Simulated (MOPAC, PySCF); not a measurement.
C7H18OSi, SMILES `O([Si](CC)(CC)CC)C`, neutral singlet in the gas phase. 

Cartesian coordinates (Å):
```xyz
27

C      1.4780    -2.0864    -1.2226
C      0.6472    -0.8260    -1.4994
Si     0.0773     0.0674     0.0532
C     -0.8881    -1.0868     1.1974
C     -2.1135    -1.7432     0.5449
C     -0.9600     1.5909    -0.3628
C     -0.2302     2.6301    -1.2252
O      1.5019     0.5505     0.8113
C      1.5712     1.2204     2.0429
H      2.3617    -1.8462    -0.6109
H      1.8319    -2.5607    -2.1526
H      0.8948    -2.8427    -0.6714
H      1.2338    -0.1088    -2.0998
H     -0.2419    -1.0712    -2.1082
H     -1.1970    -0.5179     2.0929
H     -0.1897    -1.8608     1.5624
H     -1.8278    -2.3522    -0.3285
H     -2.6486    -2.4070     1.2436
H     -2.8382    -0.9913     0.1915
H     -1.2909     2.0488     0.5876
H     -1.8869     1.2564    -0.8630
H     -0.8462     3.5262    -1.4060
H      0.0426     2.2161    -2.2095
H      0.7057     2.9588    -0.7455
H      2.6269     1.4336     2.2772
H      1.1572     0.6161     2.8729
H      1.0288     2.1857     2.0275
```
Charge 0, multiplicity 1.

All levels are single points at this geometry (B3LYP-D3(BJ)/def2-SVP); Pople sets use spherical d functions. Orbital energies aren't observables, and empty levels follow the basis.

PBE/6-31G* in PySCF gives gap (eV) = 6.77.

Estimate the gap (eV) from each of these levels: PBE-D3(BJ)/def2-TZVP in PySCF; TPSSh-D3(BJ)/def2-TZVP in PySCF; B3LYP/6-311+G** in PySCF; B3LYP/LANL2DZ in PySCF; M06-2X/6-31G* in PySCF; SVWN5/6-31G* in PySCF; AM1 in MOPAC; PM6 in MOPAC.


| level | gap (eV) |
|---|---|
| PBE-D3(BJ)/def2-TZVP in PySCF | 6.04 |
| TPSSh-D3(BJ)/def2-TZVP in PySCF | 7.29 |
| B3LYP/6-311+G** in PySCF | 6.95 |
| B3LYP/LANL2DZ in PySCF | 8.77 |
| M06-2X/6-31G* in PySCF | 11.23 |
| SVWN5/6-31G* in PySCF | 6.56 |
| AM1 in MOPAC | 11.34 |
| PM6 in MOPAC | 10.48 |
